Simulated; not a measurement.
**Habitual settings against a tight run: Li3Mg (P1, 8 atoms in the cell)**

Self-consistent single point.

```
Li3Mg
1.0
    6.09096     0.00000     0.00000
   -3.04548     5.27493     0.00000
    0.00000     0.00000     5.01154
Li Mg
6 2
Direct
  0.33588   0.17174   0.24614
  0.67244   0.83525   0.74971
  0.17181   0.33349   0.74674
  0.82736   0.66392   0.24943
  0.82884   0.16376   0.24874
  0.16482   0.83027   0.74889
  0.32914   0.66845   0.25460
  0.66970   0.33311   0.75575
```

Method of the run: LDA (PW92), default PAW files made with PBE (plane waves).

Base settings: basis.ecutwfc = 420 eV; kpoints.mp_grid.grid = 7 7 7; hamiltonian.xc = lda; hamiltonian.pseudopotentials = {kind: paw} (the program's default PAW files); scf.occupations.method = methfessel_paxton; scf.occupations.width = 0.2 eV.

Tight run (finer mesh or higher cutoff; not a proven limit): basis.ecutwfc: 420 eV → 590 eV; kpoints.mp_grid.grid: 7 7 7 → 10 10 10; scf.convergence.dr2_threshold: default (1e-07 eV) → 1e-09 eV. It gave Fermi level (on the code's own zero) 2.25 eV; pressure -1.14 GPa; largest force (vector length) 0.084 eV/Å.

Quick runs, as changes from the base:
- A: the base itself
- B: basis.ecutwfc: 420 eV → 335 eV; kpoints.mp_grid.grid: 7 7 7 → 2 2 2; hamiltonian.xc: lda → pbesol; scf.convergence.dr2_threshold: default (1e-07 eV) → 0.001 eV [PBEsol]
- C: basis.ecutwfc: 420 eV → 210 eV; kpoints.mp_grid.grid: 7 7 7 → 2 2 2; scf.convergence.dr2_threshold: default (1e-07 eV) → 0.0001 eV
- D: kpoints.mp_grid.grid: 7 7 7 → 4 4 4
- E: basis.ecutwfc: 420 eV → 210 eV; kpoints.mp_grid.grid: 7 7 7 → 8 8 8; scf.occupations.method: methfessel_paxton → gaussian; scf.occupations.width: 0.2 eV → 0.5 eV; kpoints.mp_grid.shift: default → 0.5 0.5 0.5; scf.convergence.dr2_threshold: default (1e-07 eV) → 0.0001 eV
- F: basis.ecutwfc: 420 eV → 250 eV; kpoints.mp_grid.grid: 7 7 7 → 3 3 3; kpoints.mp_grid.shift: default → 0.5 0.5 0.5

Energies are extrapolated to zero smearing width, which holds to low order in the width alone.

Dashes: energy of B, another energy zero; time of B, C, D, F, under 30 s.

† marks runs with another functional, U, potentials or spin treatment: their distance from the tight run is not a convergence error alone.

The count of work is k-points × plane waves × bands × iterations; it is no time. Core times come from one kind of shared machine and are given to one figure; runs under 30 s give none.

Pressures in the table are the program's without its Pulay estimate, at a fixed set of plane waves; the tight run's value above holds the estimate.

The starting cell comes from a database of computed structures (which also holds hypothetical and non-ambient phases and stackings), without a prior relaxation at this level. Its atoms were displaced at random from the sites of space group no. 194.

| run | energy less tight (meV/atom) | pressure less tight (GPa) | largest miss in a force vector (eV/Å) | count of work / tight | core time / tight (rough) |
|---|---|---|---|---|---|
| A | -0.6 | 0.01 | 0.003 | 0.15 | 0.2 |
| B† | – | 1.32 | 0.084 | 0.0034 | – |
| C | 459.7 | -18.09 | 0.067 | 0.0025 | – |
| D | -1.5 | 0.04 | 0.048 | 0.038 | – |
| E | 395.0 | -18.42 | 0.010 | 0.084 | 0.2 |
| F | 76.8 | -4.10 | 0.020 | 0.0066 | – |

Among the runs at the tight run's level, the energy misses run from 0.6 to 459.7 meV/atom.

Keys are those of the program.
